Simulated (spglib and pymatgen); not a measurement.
Rb₂La₁₀Co₂I₁₇ structure problem

Space group C2/m (No. 12); a = 13.983 Å, b = 19.259 Å, c = 10.006 Å, α = γ = 90.00°, β = 95.54°

| atom | site | symmetry | x | y | z |
|---|---|---|---|---|---|
| Rb | 4h | 2 | 0.5000 | 0.1749 | 0.5000 |
| La | 8j | 1 | 0.3568 | 0.3495 | 0.0727 |
| La | 4i | m | 0.3290 | 0.0000 | 0.0577 |
| La | 4i | m | 0.0615 | 0.0000 | 0.1676 |
| La | 4i | m | 0.2043 | 0.0000 | 0.6879 |
| Co | 4i | m | 0.3551 | 0.5000 | 0.0709 |
| I | 8j | 1 | 0.2818 | 0.3328 | 0.3634 |
| I | 8j | 1 | 0.3588 | 0.1693 | 0.0804 |
| I | 4i | m | 0.0621 | 0.5000 | 0.2189 |
| I | 8j | 1 | 0.0729 | 0.1739 | 0.2276 |
| I | 4i | m | 0.2875 | 0.0000 | 0.3704 |
| I | 2c | 2/m | 0.5000 | 0.5000 | 0.5000 |

Primitive lattice vectors (Å):
```
 6.9913  -9.6296   0.0000
 6.9913   9.6296   0.0000
-0.9659   0.0000   9.9588
```

Q: Compute the reciprocal basis b1, b2, b3 (a_i·b_j = 2π δ_ij).

A: rows in 1/Å:
```
 0.4494  -0.3262   0.0436
 0.4494   0.3262   0.0436
 0.0000   0.0000   0.6309
```

Zone volume 0.1850 Å⁻³.

Q: Reduce the Γ-centred 4×4×6 Monkhorst–Pack mesh by symmetry and time reversal: how many points are left?

A: 34 of 96.

Structure: Materials Project mp-1210943, relaxed with DFT. (spglib and pymatgen; tolerance 0.01 Å.)
